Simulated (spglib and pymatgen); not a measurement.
# Mn2B4Mo in Immm

Space group Immm (No. 71); a = 3.021 Å, b = 3.087 Å, c = 12.885 Å, α = 90.00°, β = 90.00°, γ = 90.00°

```json
[
 {"atom": "Mn", "site": "4i", "symmetry": "mm2", "x": "0.0000", "y": "0.0000", "z": "0.1865"},
 {"atom": "B", "site": "4i", "symmetry": "mm2", "x": "0.0000", "y": "0.0000", "z": "0.3523"},
 {"atom": "B", "site": "4j", "symmetry": "mm2", "x": "0.0000", "y": "0.5000", "z": "0.0722"},
 {"atom": "Mo", "site": "2b", "symmetry": "mmm", "x": "0.5000", "y": "0.0000", "z": "0.0000"}
]
```

Describe the stacking of atomic layers parallel to (011) and the surface mesh of an ideal cut.

Surface mesh 3.021 Å × 6.795 Å, angle 102.8°, area 20.01 Å². The stacking repeats (up to a lateral shift) every 3.002 Å. Layers (atoms within 0.1 Å grouped), per mesh:

```json
[
 {"layer": "1", "height (Å)": "0.00", "atoms": "Mn", "gap to next (Å)": "0.50"},
 {"layer": "2", "height (Å)": "0.50", "atoms": "B", "gap to next (Å)": "0.23"},
 {"layer": "3", "height (Å)": "0.72", "atoms": "B", "gap to next (Å)": "0.43"},
 {"layer": "4", "height (Å)": "1.16", "atoms": "B", "gap to next (Å)": "0.23"},
 {"layer": "5", "height (Å)": "1.38", "atoms": "B", "gap to next (Å)": "0.50"},
 {"layer": "6", "height (Å)": "1.88", "atoms": "Mn", "gap to next (Å)": "0.56"},
 {"layer": "7", "height (Å)": "2.44", "atoms": "Mo", "gap to next (Å)": "0.56"}
]
```

Structure: Materials Project mp-1078108, relaxed with DFT. (spglib and pymatgen; tolerance 0.01 Å.)
